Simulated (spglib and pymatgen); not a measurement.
AlAu₂ structure problem

The cell below is in an arbitrary setting: basis, origin, orientation and order of atoms are not standard.

```
AlAu2
1.0
   -4.71547    10.21084     3.24999
   -1.24441    -6.08196     2.88452
    0.36619    -5.15707     5.52945
Al Au
4 8
Direct
  0.40248   0.70731   0.91117
  0.90248   0.97369   0.91117
  0.95696   0.58265   0.85669
  0.45696   0.31627   0.85669
  0.56418   0.74931   0.24947
  0.06418   0.57849   0.24947
  0.10299   0.09228   0.21066
  0.25645   0.19768   0.55720
  0.60299   0.39076   0.21066
  0.75645   0.89920   0.55720
  0.29526   0.71147   0.51839
  0.79526   0.54065   0.51839
```

Q: Find the space group, the conventional cell and the occupied Wyckoff positions.

A: Orthorhombic, point group mmm, Pearson symbol oP12; the primitive cell holds 12 atoms. Sites, in one of the equivalent choices of origin:

Space group Pnma (No. 62); a = 6.845 Å, b = 3.232 Å, c = 8.931 Å, α = β = γ = 90.00°

| atom | site | symmetry | x | y | z |
|---|---|---|---|---|---|
| Al | 4c | .m. | 0.1332 | 0.2500 | 0.7772 |
| Au | 4c | .m. | 0.1492 | 0.2500 | 0.0767 |
| Au | 4c | .m. | 0.0854 | 0.2500 | 0.3845 |

The structure is the DFT-relaxed one (GGA, GGA+U or r2SCAN) of Materials Project entry mp-569558. Analysis: spglib and pymatgen, 0.01 Å.
